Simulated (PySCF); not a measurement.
Gas-phase reaction: 3 GaI + 3 H2 ⇌ GaI3 + 2 GaH3

Method: PySCF energies plus ideal-gas RRHO corrections (1 bar). † marks an energy on the PBE0/def2-TZVP geometry and frequencies; other levels use their own. MP2 and CCSD(T) freeze the core. All species are closed-shell singlets. I: scalar-relativistic def2 core potential, no spin-orbit coupling. Ga: all electrons, no relativistic terms. GaH3: computed as isolated molecules; such fragments, hydroxides, amides, oligomers or adducts are transient or little studied in the gas. MP2 isn't extrapolated to the basis-set limit. CCSD(T) isn't extrapolated to the basis-set limit.

```tsv
level	ΔH°(298 K), kJ
CCSD(T)/def2-SVP†	-19
HF/def2-TZVP†	[?]
MP2/def2-TZVPP†	-47
PBE/def2-SVP	30
PBE/def2-TZVP†	[?]
PBE0/def2-SVP†	[?]
PBE0/def2-TZVP	4
LDA/def2-TZVP†	-54
ωB97X-V/def2-TZVP†	[?]
```

**Question.** Fill in the missing entries.

**Answer.** 
- HF/def2-TZVP†, ΔH°(298 K), kJ: 4
- PBE/def2-TZVP†, ΔH°(298 K), kJ: 52
- PBE0/def2-SVP†, ΔH°(298 K), kJ: -17
- ωB97X-V/def2-TZVP†, ΔH°(298 K), kJ: -38
